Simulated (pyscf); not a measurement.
7 gas-phase steps of one pattern: four-centre exchange on the singlet surface, Cl–H + H–Si or F–H + H–Si or H–I + H–Si broken and Cl–Si + H–H or F–Si + H–H or H–H + I–Si formed. Single points on ωB97X-D3(BJ)/def2-SVP structures (PySCF, gas phase). Electronic energies in eV, from the separated reactants; ΔE‡ and ΔE at ωB97M-D3(BJ)/def2-TZVP. Rows were drawn at random from the steps of this pattern with a verified saddle, stable references and no exit in the data more than 5 kcal/mol lower.

```csv
row,step,ΔE,ΔE‡
1,H₃Si–SiH(SiH₃)–SiH₃ + HF → F–SiH₂–SiH(SiH₃)–SiH₃ + H₂,-1.03,1.31
2,F–SiH₂–O–SiH₃ + HCl → F–SiH(Cl)–O–SiH₃ + H₂,-0.96,1.28
3,H₂C=CH–SiH₃ + HCl → H₂C=CH–SiH₂–Cl + H₂,-0.83,1.47
4,H₂N–SiH₂–NH₂ + HI → H₂N–SiH(NH₂)–I + H₂,-0.82,?
5,HO–Si(SiH₃)(SiH₃)–SiH₃ + HCl → HO–Si(SiH₃)(SiH₃)–SiH₂–Cl + H₂,-0.75,1.14
6,H₃Si–SiH(SiH₃)–SiH₃ + HCl → H₃Si–SiH(SiH₃)–SiH₂–Cl + H₂,-0.74,1.33
7,H₃Si–SiH₂–SiH₂–SiH₃ + HCl → H₃Si–SiH₂–SiH(SiH₃)–Cl + H₂,-0.71,1.30
```

### Question
Fit ΔE‡ = a + b·ΔE to the other rows and predict row 4.

### Answer
Over the 6 complete rows the means are -0.84 (ΔE) and 1.30 (ΔE‡); least squares gives b = -0.11 and a = 1.21 eV, with residuals of 0.10 eV (root mean square; largest 0.17, row 3). For row 4: 1.21 + -0.11 × (-0.82) = 1.30 eV. The computed barrier is 0.91 eV, 0.39 under the line. The scatter is large against the spread of the barriers, so the line says little here. Each barrier is that of the saddle found. Elements past Kr carry the def2 core potentials, without spin-orbit coupling.
